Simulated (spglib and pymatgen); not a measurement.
Space group P-3m1 (No. 164); a = b = 5.7657 Å, c = 10.3244 Å, α = β = 90.00°, γ = 120.00°

| atom | site | symmetry | x | y | z |
|---|---|---|---|---|---|
| K | 2c | 3m. | 0.0000 | 0.0000 | 0.3230 |
| K | 2d | 3m. | 0.3333 | 0.6667 | 0.1131 |
| Hf | 2d | 3m. | 0.3333 | 0.6667 | 0.4765 |
| Hf | 1a | -3m. | 0.0000 | 0.0000 | 0.0000 |
| Hf | 2d | 3m. | 0.6667 | 0.3333 | 0.2165 |
| O | 6i | .m. | 0.3301 | 0.1650 | 0.1212 |
| O | 6i | .m. | 0.5097 | 0.0194 | 0.3774 |

Task: Treat the ions as point charges K +1, Hf +4, O -2: what are the Madelung potentials and the lattice sum per formula unit?

Result: Ewald energy -719.38 eV per K4Hf5O12 (-69410 kJ/mol). Potentials: K (2c) -10.00 V, K (2d) -13.51 V, Hf (2d at 0.333, 0.667, 0.476) -37.24 V, Hf (1a) -46.47 V, Hf (2d at 0.667, 0.333, 0.216) -42.70 V, O (6i at 0.330, 0.165, 0.121) 20.64 V, O (6i at 0.510, 0.019, 0.377) 26.55 V (zero of potential: the cell average). This is the point-charge term alone, without repulsion, polarisation or covalency.

Structure: Materials Project mp-974482, relaxed with DFT. By spglib and pymatgen, symprec 0.01 Å.
